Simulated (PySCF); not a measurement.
Gas-phase reaction: B2H6 + 6 O = 2 B(OH)3

Energies from PySCF (xtb for GFN2), thermal terms from the rigid-rotor harmonic-oscillator model, ideal gas at 1 bar. † marks an energy on the PBE0/def2-TZVP geometry and frequencies; other levels use their own. 6-31G* has spherical d functions here. Open shells (unrestricted): O (multiplicity 3, electronic degeneracy 9); the rest are closed-shell singlets. GFN2 has no spin-polarisation term. Spin-orbit splitting is ignored; it lowers the true energy and changes the entropy of O. The harmonic model lacks anharmonicity and excited electronic states, which grow with temperature; levels with a mode under 35 cm⁻¹ are left out. Internal rotation in B(OH)3 is treated as a harmonic vibration of one conformer, which makes the entropy rough.

ΔH° and ΔS° at 298 K: BLYP/def2-TZVP† -3504 kJ, -662 J/K; GFN2-xTB -5369 kJ, -660 J/K; HF/6-31G* -2146 kJ, -665 J/K; HF/def2-TZVP† -2264 kJ, -662 J/K; M06-2X/def2-TZVP† -3551 kJ, -662 J/K.

### Question
With the heat capacities included, give log10 K (1 bar) at 500, 1200, 1400, 1600, 1800 K from BLYP/def2-TZVP†, GFN2-xTB, HF/6-31G*, HF/def2-TZVP†, M06-2X/def2-TZVP†.

### Answer
```tsv
T (K)	BLYP/def2-TZVP†	GFN2-xTB	HF/6-31G*	HF/def2-TZVP†	M06-2X/def2-TZVP†
500	331.3	526.2	189.3	201.8	336.2
1200	117.2	198.5	57.9	63.3	119.3
1400	95.4	165.1	44.5	49.1	97.1
1600	79.0	139.9	34.4	38.5	80.5
1800	66.2	120.4	26.6	30.2	67.5
```
